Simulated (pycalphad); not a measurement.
Source of the numbers: pycalphad with the COST 507 light-alloy database (1999); pressure 1 atm. The database dates from 1999; later assessments differ in places, in temperatures and in the compounds included. Amounts are mole fractions of atoms. Kinetics are ignored, which matters at the lower temperatures.

Question: Give the equilibrium state of Al-82.3Cr (wt.%) at 1920 K.

Answer: BCC_A2, fraction 0.888, with 83.3 Cr wt.%; LIQUID, fraction 0.112, with 73.8 Cr wt.%.

Question: Give the equilibrium state of Al-82.3Cr (wt.%) at 840 K.

Answer: ALCR2, fraction 0.581, with 79.4 Cr wt.%; BCC_A2, fraction 0.419, with 86.1 Cr wt.%.

Database names, with the compositions (at.%) that they take in these runs: ALCR2: Cr 67 Al 33. BCC_A2 is bcc.
